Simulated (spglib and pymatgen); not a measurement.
# ZrCd: one structure

A powder of ZrCd is tetragonal.

Simulated powder pattern, Cu Kα, λ = 1.54184 Å (kinematic, ideal powder, no thermal factors, no anomalous dispersion; the 18 strongest lines at most, above 1 %, up to 2θ = 90°):

```csv
2θ (°),I/Imax (%)
9.75,3.8
35.04,100
39.74,17
41.14,32
58.53,22
59.59,10
69.10,13
71.04,24
74.03,11
85.64,1.8
89.29,3.4
```

**Question.** What lattice and cell parameters give these lines?

**Answer.** Centring P, a = b = 3.103 Å, c = 9.073 Å, α = β = γ = 90.00°. Lines: 9.75° (001), 35.04° (102), 39.74° (004), 41.14° (110), 58.53° (114), 59.59° (200), 69.10° (106), 71.04° (212), 74.03° (204), 85.64° (008), 89.29° (220). The structure behind the pattern has space group P4/nmm, origin choice 1 (No. 129); the lines alone need not fix it.

The structure is the DFT-relaxed one (GGA, GGA+U or r2SCAN) of Materials Project entry mp-1017540. (spglib and pymatgen; tolerance 0.01 Å.)
